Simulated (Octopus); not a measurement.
MgTe (P63mc, No. 186):
```
MgTe
1.0
    4.59020     0.00000     0.00000
   -2.29510     3.97523     0.00000
    0.00000     0.00000     7.43781
Mg Te
2 2
Cartesian
  0.00000   2.65015   7.40798
  2.29510   1.32508   3.68908
  0.00000   2.65015   2.78182
  2.29510   1.32508   6.50072
```
The cell is a database entry, not relaxed again.

Method: LDA in Octopus 16.4; grid spacing about 0.16 Å, Γ-centred 6×6×4 k-mesh, no spin polarisation; PseudoDojo 0.4 LDA potentials. Spin-orbit coupling is left out.

On this mesh LDA separates the highest filled and lowest empty band by 2.18 eV, with a smallest direct gap of 2.18 eV.

Problem. What does PBEsol give on the same cell and mesh, with PseudoDojo 0.4 PBEsol potentials?

Solution. 2.30 eV, smallest direct 2.30 eV.
